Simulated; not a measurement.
# Fermi-contact shifts in Li2AlVO4

How far does V shift the 7Li, 27Al and 17O resonances of Li2AlVO4 at 320 K?

Main program and level: unnamed code; DFT, PBEsol+U, plane-wave PAW, default files (PAW set soft_2), collinear spin, scalar-relativistic.

## Step 1: The starting structure

Symmetry: Pmn2_1, No. 31, orthorhombic system. Conventional cell: a = 6.362 Å, b = 5.583 Å, c = 4.981 Å, α = 90.00°, β = 90.00°, γ = 90.00°. V has 4 O at 1.91 to 1.94 Å nearest. Nearest to Al lie 4 O at 1.79 Å. O has 1 Al at 1.79 Å and 1 V at 1.93 Å and 2 Li at 2.01 to 2.03 Å nearest. O has 1 Al at 1.79 Å and 1 V at 1.91 Å and 2 Li at 1.99 Å nearest. Nearest to O lie 1 Al at 1.79 Å and 1 V at 1.94 Å and 2 Li at 2.02 Å. Li has 4 O at 1.99 to 2.03 Å nearest. Farther neighbours and most contacts between anions are not listed.

The cell is a computed entry of the Materials Project; it need not be the form that is stable at ambient conditions. The atoms were relaxed beforehand at this level of theory at fixed cell, with all moments parallel.

## Step 2: All moments parallel

With all V moments parallel, the spin density at each nucleus is that of the fully magnetised paramagnet. A Hubbard U holds the open shell closer to the ion than the plain functional does, which changes how much spin reaches the ligands.

input.yaml reads:

```yaml
crystal:
  lattice:
    - [6.361609, 0.0, 0.0]
    - [0.0, 5.582654, 0.0]
    - [0.0, 0.0, 4.981394]
  atoms:
    - { symbol: V, position: [0.5, 0.665872587, 0.4906344202], spin: 2.0 }
    - { symbol: V, position: [0.0, 0.334127413, 0.9906344202], spin: 2.0 }
    - { symbol: Al, position: [0.5, 0.3304347108, 0.9978764134] }
    - { symbol: Al, position: [0.0, 0.6695652892, 0.4978764134] }
    - { symbol: O, position: [0.7369108186, 0.1826048477, 0.8971782973] }
    - { symbol: O, position: [0.7630891814, 0.8173951523, 0.3971782973] }
    - { symbol: O, position: [0.5, 0.3457962838, 0.3575198853] }
    - { symbol: O, position: [0.5, 0.6332985362, 0.878451912] }
    - { symbol: O, position: [0.2369108186, 0.8173951523, 0.3971782973] }
    - { symbol: O, position: [0.2630891814, 0.1826048477, 0.8971782973] }
    - { symbol: O, position: [0.0, 0.3667014638, 0.378451912] }
    - { symbol: O, position: [0.0, 0.6542037162, 0.8575198853] }
    - { symbol: Li, position: [0.7503114782, 0.1668633319, 0.4905828873] }
    - { symbol: Li, position: [0.7496885218, 0.8331366681, 0.9905828873] }
    - { symbol: Li, position: [0.2496885218, 0.1668633319, 0.4905828873] }
    - { symbol: Li, position: [0.2503114782, 0.8331366681, 0.9905828873] }
magnetization:
  spin_polarized: true
kpoints:
  mp_grid: { grid: [3, 4, 4] }
scf:
  lower_state_search: "off"
  occupations: { method: fermi_dirac, width: 0.02 }
hamiltonian:
  xc: pbesol
  hubbard: [{ species: V, l: d, u_eff: 3.25 }]
output:
  efg:
    contact_densities: true
    quadrupole_moments_barn: { V: -0.052, Al: 0.1466, O: -0.02558, Li: -0.0401 }
  forces: false
  write_density: true
  write_potential: true
  elf: true
  volumetric_format: npy
```

Launch:

```sh
dft run input.yaml --threads 4 --pin off --max-ram 8192MiB --backend cpu --events-out ev --progress --plain --runs-dir out
```

Numbers of over 12 decimals in the logs are rounded to 6 here.

The program printed:

```text
[a pick of lines, long numbers rounded; other set-up, energy and force rows are left out]
Functional definition: PBEsol
Crystal: 16 atoms, lattice volume = 176.913 Å³
Basis set: ecut = 420 eV, 3467 PW (Γ)
Symmetry: 4 space group operations
Magnetic group: BNS 31.123 (UNI 221), of the structure as read, at distance tolerance 5.6e-5 Å
k-points: 18 of 48 (time reversal used)
Functional: x = pbesol(κ = 0.804, μ = 0.123457), c = pbesol(β = 0.046)
SCF iter   1: F=—  HF=-12135.452132 eV  |F-HF|=—  |Δ(HF+E_count)|=         —  Δρ=8.17e-2 (↑8.17e-2 ↓4.93e-2)  dr2=3.69e1  dr2_m=8.90e-1  M=4.000 μB ∫|m|=5.497 μB  β_m=1.00  ethr=3.10e-3  ⟨swp⟩=6.1  Hψ=8453  notcnv=0  defer=5
preconditioner: auto → Resta (q_TF=auto, 2.447 Å⁻¹)  ε∞=4.8  [insulator: Δε(μ)=0.144 eV  Ē_g=11.747 eV  σ=0.020 eV  W_gap=0.95  n_scr=38 (ndim 8)  ℏωp=23.0 eV  f_vac=0.000  D(μ)=0.10/eV (n_scr^D=0)  ε∞_Penn≈4.8]
SCF iter   2: F=—  HF=-12131.393375 eV  |F-HF|=—  |Δ(HF+E_count)|=    4.06e0  Δρ=3.19e-2 (↑3.19e-2 ↓2.38e-2)  dr2=5.54e0  dr2_m=1.62e-1  M=4.000 μB ∫|m|=4.795 μB  β_m=0.30  ethr=3.10e-3  ⟨swp⟩=3.2  Hψ=4881  notcnv=0  defer=366
SCF iter   3: F=—  HF=-12131.358609 eV  |F-HF|=—  |Δ(HF+E_count)|=   3.48e-2  Δρ=2.12e-2 (↑2.12e-2 ↓1.63e-2)  dr2=2.19e0  dr2_m=1.04e-1  M=4.000 μB ∫|m|=4.701 μB  β_m=0.30  ethr=3.10e-3  ⟨swp⟩=2.8  Hψ=3525  notcnv=0  defer=374
SCF iter   4: F=—  HF=-12131.435533 eV  |F-HF|=—  |Δ(HF+E_count)|=   7.69e-2  Δρ=1.20e-2 (↑1.20e-2 ↓1.14e-2)  dr2=3.73e-1  dr2_m=7.66e-2  M=4.000 μB ∫|m|=4.594 μB  β_m=0.30  ethr=2.38e-3  ⟨swp⟩=2.4  Hψ=3259  notcnv=0  defer=382
SCF iter   5: F=—  HF=-12131.693540 eV  |F-HF|=—  |Δ(HF+E_count)|=   2.58e-1  Δρ=9.04e-3 (↑9.04e-3 ↓4.38e-3)  dr2=1.19e-1  dr2_m=5.96e-2  M=4.000 μB ∫|m|=4.489 μB  β_m=0.30  ethr=4.05e-4  ⟨swp⟩=2.6  Hψ=3423  notcnv=0  defer=437
SCF iter   6: F=—  HF=-12131.824550 eV  |F-HF|=—  |Δ(HF+E_count)|=   1.31e-1  Δρ=6.02e-3 (↑6.02e-3 ↓3.89e-3)  dr2=4.05e-2  dr2_m=3.43e-2  M=4.000 μB ∫|m|=4.448 μB  β_m=0.30  ethr=1.29e-4  ⟨swp⟩=2.6  Hψ=2681  notcnv=0  defer=435
SCF iter   7: F=—  HF=-12131.908875 eV  |F-HF|=—  |Δ(HF+E_count)|=   8.43e-2  Δρ=5.66e-3 (↑1.65e-3 ↓5.66e-3)  dr2=6.67e-2  dr2_m=1.45e-2  M=4.000 μB ∫|m|=4.440 μB  β_m=1.00  ethr=4.41e-5  ⟨swp⟩=3.6  Hψ=4155  notcnv=0  defer=435
SCF iter   8: F=—  HF=-12131.937498 eV  |F-HF|=—  |Δ(HF+E_count)|=   2.86e-2  Δρ=1.33e-3 (↑5.59e-4 ↓1.33e-3)  dr2=2.23e-3  dr2_m=1.20e-3  M=4.000 μB ∫|m|=4.375 μB  β_m=0.30  ethr=4.41e-5  ⟨swp⟩=2.9  Hψ=3568  notcnv=0  defer=428
SCF iter   9: F=—  HF=-12131.956188 eV  |F-HF|=—  |Δ(HF+E_count)|=   1.87e-2  Δρ=1.25e-3 (↑1.25e-3 ↓7.38e-4)  dr2=5.61e-4  dr2_m=1.57e-3  M=4.000 μB ∫|m|=4.350 μB  β_m=0.30  ethr=2.42e-6  ⟨swp⟩=2.4  Hψ=3257  notcnv=0  defer=431
SCF iter  10: F=—  HF=-12131.966601 eV  |F-HF|=—  |Δ(HF+E_count)|=   1.04e-2  Δρ=1.07e-3 (↑1.07e-3 ↓7.43e-4)  dr2=3.24e-4  dr2_m=1.31e-3  M=4.000 μB ∫|m|=4.334 μB  β_m=0.65  ethr=6.10e-7  ⟨swp⟩=2.4  Hψ=3349  notcnv=0  defer=433
[...]
SCF iter  14: F=—  HF=-12131.980034 eV  |F-HF|=—  |Δ(HF+E_count)|=   2.30e-5  Δρ=5.05e-5 (↑5.05e-5 ↓1.68e-5)  dr2=2.75e-6  dr2_m=1.14e-6  M=4.000 μB ∫|m|=4.267 μB  β_m=0.92  ethr=6.69e-9  ⟨swp⟩=2.0  Hψ=3678  notcnv=0  defer=435
SCF iter  15: F=—  HF=-12131.980043 eV  |F-HF|=—  |Δ(HF+E_count)|=   9.32e-6  Δρ=2.43e-5 (↑2.35e-5 ↓2.43e-5)  dr2=1.89e-6  dr2_m=2.84e-7  M=4.000 μB ∫|m|=4.267 μB  β_m=0.96  ethr=2.99e-9  ⟨swp⟩=2.0  Hψ=3523  notcnv=0  defer=435
SCF iter  16: F=—  HF=-12131.980045 eV  |F-HF|=—  |Δ(HF+E_count)|=   1.81e-6  Δρ=1.65e-5 (↑1.65e-5 ↓8.25e-6)  dr2=6.46e-7  dr2_m=6.71e-8  M=4.000 μB ∫|m|=4.267 μB  β_m=0.96  ethr=2.06e-9  ⟨swp⟩=2.0  Hψ=3415  notcnv=0  defer=435
SCF iter  17: F=—  HF=-12131.980045 eV  |F-HF|=—  |Δ(HF+E_count)|=   3.80e-7  Δρ=9.18e-6 (↑9.18e-6 ↓6.98e-6)  dr2=2.83e-7  dr2_m=1.67e-8  M=4.000 μB ∫|m|=4.267 μB  β_m=0.98  ethr=7.02e-10  ⟨swp⟩=2.0  Hψ=3523  notcnv=0  defer=435
SCF iter  18: F=—  HF=-12131.980045 eV  |F-HF|=—  |Δ(HF+E_count)|=   1.41e-7  Δρ=6.78e-6 (↑6.78e-6 ↓4.87e-6)  dr2=1.69e-7  dr2_m=7.34e-9  M=4.000 μB ∫|m|=4.267 μB  β_m=0.93  ethr=3.07e-10  ⟨swp⟩=2.0  Hψ=3289  notcnv=0  defer=435
iter 19 met the thresholds in force, and the SCF goes on: an eigenvalue changes by 0.22 meV, over its tolerance of 0.07 meV (output.eigenvalues, Limitations)
SCF iter  19: F=-12131.980045 eV  HF=-12131.980045 eV  |F-HF|=9.86e-9  |Δ(HF+E_count)|=   4.22e-8  Δρ=2.66e-6 (↑2.66e-6 ↓8.65e-7)  dr2=1.89e-8  dr2_m=1.96e-9  M=4.000 μB ∫|m|=4.267 μB  β_m=0.97  ethr=1.09e-10  ⟨swp⟩=8.8  Hψ=10348  notcnv=0
iter 20 met the thresholds in force, and the SCF goes on: an eigenvalue changes by 0.07 meV, over its tolerance of 0.06 meV (output.eigenvalues, Limitations)
SCF iter  20: F=-12131.980046 eV  HF=-12131.980046 eV  |F-HF|=7.49e-10  |Δ(HF+E_count)|=   1.29e-8  Δρ=9.87e-7 (↑9.87e-7 ↓2.87e-7)  dr2=1.78e-9  dr2_m=3.21e-10  M=4.000 μB ∫|m|=4.267 μB  β_m=1.00  ethr=2.05e-11  ⟨swp⟩=1.0  Hψ=5537  notcnv=0
SCF iter  21: F=-12131.980045 eV  HF=-12131.980046 eV  |F-HF|=1.87e-8  |Δ(HF+E_count)|=   5.58e-9  Δρ=1.81e-6 (↑1.81e-6 ↓1.45e-6)  dr2=2.03e-8  dr2_m=1.90e-10  M=4.000 μB ∫|m|=4.267 μB  ethr=1.94e-12  ⟨swp⟩=1.0  Hψ=6012  notcnv=0
SCF 1 converged in 21 iterations: F = -12131.980045 eV  dr2 = 2.03e-8
SCF converged after 21 iterations
an eigenvalue changed by more than its tolerance at an iteration that met the thresholds in force, so the SCF went on 2 times, its first undamped step at iteration 20: the last check found none over its tolerance
Magnetization: 4.0000 μB (48.0000 up, 44.0000 down)
Absolute magnetization: 4.2794 μB (∫|ρ↑−ρ↓|, with the PAW one-centre terms)
Per-site moments (μB) at R_I (Å): [(1.476939, 0.786202), (1.476939, 0.786202), (0.00318771, 0.738382), (0.00318771, 0.738382), (-0.000798978, 0.738382), (-0.000798978, 0.738382), (-0.000200001, 0.739851), (0.00192314, 0.739360), (-0.000798978, 0.738382), (-0.000798978, 0.738382), (0.00192314, 0.739360), (-0.000200001, 0.739851), (0.00169591, 0.822199), (0.00169591, 0.822199), (0.00169591, 0.822199), (0.00169591, 0.822199)]
Free energy (F): -12131.980045 eV
Fermi energy:    7.194075 eV
--- PAW observables at the nuclei: V_zz in 10²¹ V/m², potentials from the cell's mean, atoms counted from 1 ---
  atom   1  V  V_zz =    +2.840144   η = 0.1083   by run symmetry: allowed   C_q = -3.5711 MHz
            electrostatic potential = -2686.802284 V   contact ρ = 65838.697009 e/Å³   contact ρ_s (e/Å³): all electrons -1.443355, valence +1.804586
  atom   2  V  V_zz =    +2.840144   η = 0.1083   by run symmetry: allowed   C_q = -3.5711 MHz
            electrostatic potential = -2686.802284 V   contact ρ = 65838.697009 e/Å³   contact ρ_s (e/Å³): all electrons -1.443355, valence +1.804586
  atom   3  Al V_zz =    -0.771497   η = 0.5035   by run symmetry: allowed   C_q = -2.7348 MHz
            electrostatic potential = -1227.931073 V   contact ρ = 10039.045394 e/Å³   contact ρ_s (e/Å³): all electrons +0.236619, valence +0.240961
  atom   4  Al V_zz =    -0.771497   η = 0.5035   by run symmetry: allowed   C_q = -2.7348 MHz
            electrostatic potential = -1227.931073 V   contact ρ = 10039.045394 e/Å³   contact ρ_s (e/Å³): all electrons +0.236619, valence +0.240961
  atom   5  O  V_zz =    +3.440874   η = 0.7106   by run symmetry: allowed   C_q = -2.1283 MHz
            electrostatic potential = -620.540070 V   contact ρ = 2142.014037 e/Å³   contact ρ_s (e/Å³): all electrons -0.086057, valence -0.083746
  atom   6  O  V_zz =    +3.440874   η = 0.7106   by run symmetry: allowed   C_q = -2.1283 MHz
            electrostatic potential = -620.540070 V   contact ρ = 2142.014037 e/Å³   contact ρ_s (e/Å³): all electrons -0.086057, valence -0.083746
  atom   7  O  V_zz =    +2.801356   η = 0.8720   by run symmetry: allowed   C_q = -1.7327 MHz
            electrostatic potential = -620.614264 V   contact ρ = 2142.150141 e/Å³   contact ρ_s (e/Å³): all electrons -0.065195, valence -0.063026
  atom   8  O  V_zz =    -3.320780   η = 0.8806   by run symmetry: allowed   C_q = +2.0540 MHz
            electrostatic potential = -620.579015 V   contact ρ = 2142.137346 e/Å³   contact ρ_s (e/Å³): all electrons -0.081290, valence -0.073913
  atom   9  O  V_zz =    +3.440874   η = 0.7106   by run symmetry: allowed   C_q = -2.1283 MHz
            electrostatic potential = -620.540070 V   contact ρ = 2142.014037 e/Å³   contact ρ_s (e/Å³): all electrons -0.086057, valence -0.083746
  atom  10  O  V_zz =    +3.440874   η = 0.7106   by run symmetry: allowed   C_q = -2.1283 MHz
            electrostatic potential = -620.540070 V   contact ρ = 2142.014037 e/Å³   contact ρ_s (e/Å³): all electrons -0.086057, valence -0.083746
  atom  11  O  V_zz =    -3.320780   η = 0.8806   by run symmetry: allowed   C_q = +2.0540 MHz
            electrostatic potential = -620.579015 V   contact ρ = 2142.137346 e/Å³   contact ρ_s (e/Å³): all electrons -0.081290, valence -0.073913
  atom  12  O  V_zz =    +2.801356   η = 0.8720   by run symmetry: allowed   C_q = -1.7327 MHz
            electrostatic potential = -620.614264 V   contact ρ = 2142.150141 e/Å³   contact ρ_s (e/Å³): all electrons -0.065195, valence -0.063026
  atom  13  Li V_zz =    -0.069139   η = 0.1521   by run symmetry: allowed   C_q = +0.0670 MHz
            electrostatic potential = -168.927139 V   contact ρ = 93.036982 e/Å³   contact ρ_s (e/Å³): all electrons +0.007759, valence +0.007839
  atom  14  Li V_zz =    -0.069139   η = 0.1521   by run symmetry: allowed   C_q = +0.0670 MHz
            electrostatic potential = -168.927139 V   contact ρ = 93.036982 e/Å³   contact ρ_s (e/Å³): all electrons +0.007759, valence +0.007839
  atom  15  Li V_zz =    -0.069139   η = 0.1521   by run symmetry: allowed   C_q = +0.0670 MHz
            electrostatic potential = -168.927139 V   contact ρ = 93.036982 e/Å³   contact ρ_s (e/Å³): all electrons +0.007759, valence +0.007839
  atom  16  Li V_zz =    -0.069139   η = 0.1521   by run symmetry: allowed   C_q = +0.0670 MHz
            electrostatic potential = -168.927139 V   contact ρ = 93.036982 e/Å³   contact ρ_s (e/Å³): all electrons +0.007759, valence +0.007839
--- Band table (eV; the first three rows and the last of 36) ---
  k-point 0 ↑: bands = ["-58.6218", "-58.6218", "-37.3352", "-37.3289", "-37.3271", "-37.3214", "-32.6610", "-32.6608", "-32.6239", "-32.6226", "-32.5348", "-32.5340", "-12.5150", "-12.0383", "-11.6876", "-11.6026", "-11.5459", "-11.4967", "-11.4821", "-11.4157", "0.1312", "0.3624", "0.5094", "0.9058", "0.9155", "1.0434", "1.1236", "1.1474", "1.8877", "1.8942", "2.0767", "2.1029", "2.1110", "2.4673", "2.6175", "2.847 [...]
  k-point 1 ↑: bands = ["-58.6218", "-58.6218", "-37.3341", "-37.3284", "-37.3280", "-37.3227", "-32.6610", "-32.6608", "-32.6237", "-32.6228", "-32.5350", "-32.5344", "-12.4156", "-12.0376", "-11.6846", "-11.5871", "-11.5718", "-11.5233", "-11.5020", "-11.4637", "-0.0475", "-0.0247", "0.7611", "0.8951", "0.9183", "0.9725", "1.0722", "1.6311", "1.8722", "1.9210", "1.9223", "2.0047", "2.0945", "2.5863", "2.6372", "2.7 [...]
  k-point 2 ↑: bands = ["-58.6218", "-58.6218", "-37.3314", "-37.3314", "-37.3255", "-37.3255", "-32.6609", "-32.6609", "-32.6233", "-32.6233", "-32.5350", "-32.5350", "-12.1855", "-12.1855", "-11.6244", "-11.6244", "-11.5468", "-11.5468", "-11.5372", "-11.5372", "-0.2022", "-0.2022", "0.8161", "0.8161", "0.8895", "0.8895", "1.5432", "1.5432", "1.8208", "1.8208", "1.9558", "1.9558", "2.3332", "2.3332", "2.6713", "2.6 [...]
  k-point 17 ↓: bands = ["-56.7493", "-56.7493", "-37.3270", "-37.3270", "-37.3236", "-37.3236", "-30.9030", "-30.9030", "-30.8624", "-30.8624", "-30.5536", "-30.5536", "-12.0537", "-12.0537", "-11.6949", "-11.6949", "-11.5570", "-11.5570", "-11.4981", "-11.4981", "0.0124", "0.0124", "1.1352", "1.1352", "1.4027", "1.4027", "1.7492", "1.7492", "2.0706", "2.0706", "2.3540", "2.3540", "2.5407", "2.5407", "2.9059", "2.90 [...]
Occupation matrices written to <dir>
```

Elapsed: 24 s, on 4 threads of Intel Xeon Platinum 8259CL at 2.50GHz (Skylake/Cascade Lake), shared host; peak memory 0.93 GiB; 89 s of CPU time.

The cell holds 4.00 μB on 2 V, so S = 1.00. The contact field is B = (2μ₀/3) μB ρ_s, 7.769 T for 1 e/Å³, and A_iso = γB/(2πS) sums over all ions. The valence part leaves out the polarisation of the shells that the files keep in the core (H has none; for Li and Na most or all inner electrons count as valence):

```tsv
site	atom	atoms in cell	links to V	field (T)	valence part (T)	A_iso (MHz)
Li	13	4	4 V through links of 103 to 111° (4)	0.0603	0.0609	0.998
Al	3	2	4 V through links of 113 to 117° (4)	1.84	1.87	20.4
O(1)	5	4	bonded to 1 V at 1.93 Å	-0.669	-0.651	3.86
O(2)	7	2	bonded to 1 V at 1.91 Å	-0.507	-0.490	2.92
O(3)	8	2	bonded to 1 V at 1.94 Å	-0.632	-0.574	3.65
```

Spin density in the ac plane at fractional y = 0.334, with atoms of V and Al and O within 0.2 Å of it.

Ten even steps from '0' (0.0 e/Å³) to '9' (2.0 e/Å³), each cell a mean:
```
841000000000000026
220000000000000012
000000000000000000
000000000000000000
000000000000000000
000000000000000000
000000000000000000
000000000000000000
000000000000000000
000000000000000000
000000000000000000
000000000000000000
331000000000000013
940000000000000017
```
Columns run along a (6.4 Å), rows up along c (5.0 Å). Atoms in or near the plane, at fractional coordinates: V at (0.00, 0.99), Al at (0.50, 0.00), O at (0.50, 0.36), O at (0.00, 0.38).

(Part 1 of 2 ends here.)

[Logs are printed without paths, hosts, clocks, repeated set-up lines and the standing remarks that a program may print on its own settings, such as how far it seeks lower states.]

[Hosts, paths, dates, database ids (printed as entryN), source tags and the programs' standing remarks are cut or masked in the printed files.]
